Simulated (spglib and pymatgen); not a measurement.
Consider the following.

```
CELL_PARAMETERS angstrom
      5.23409    -4.22935     0.00000
      5.23409     4.22935     0.00000
      0.00000     0.00000    10.61569
ATOMIC_POSITIONS crystal
  Eu 0.20552 0.20552 0.50000
  Eu 0.79448 0.79448 0.50000
  Eu 0.79448 0.79448 0.00000
  Eu 0.20552 0.20552 0.00000
  Eu 0.36165 0.63835 0.75000
  Eu 0.63835 0.36165 0.25000
  Sn 0.91922 0.49008 0.75000
  Sn 0.08078 0.50992 0.25000
  Sn 0.49008 0.91922 0.25000
  Sn 0.50992 0.08078 0.75000
  Sn 0.96901 0.03099 0.75000
  Sn 0.03099 0.96901 0.25000
  Sn 0.69310 0.30690 0.55090
  Sn 0.30690 0.69310 0.44910
  Sn 0.30690 0.69310 0.05090
  Sn 0.69310 0.30690 0.94910
```

Task: Reduce this cell to its standard setting and name the space group.

Result: Orthorhombic, point group mmm, Pearson symbol oS32; the primitive cell holds 16 atoms. Sites, in one of the equivalent choices of origin:

Space group Cmcm (No. 63); a = 10.4682 Å, b = 8.4587 Å, c = 10.6157 Å, α = 90.00°, β = 90.00°, γ = 90.00°

```csv
atom,site,symmetry,x,y,z
Eu,8e,2..,0.2055,0.0000,0.0000
Eu,4c,m2m,0.0000,0.3617,0.2500
Sn,8g,..m,0.2954,0.2146,0.2500
Sn,4c,m2m,0.0000,0.0310,0.7500
Sn,8f,m..,0.0000,0.6931,0.0509
```

The structure is the DFT-relaxed one (GGA, GGA+U or r2SCAN) of Materials Project entry mp-1212891. Analysis: spglib and pymatgen, 0.01 Å.
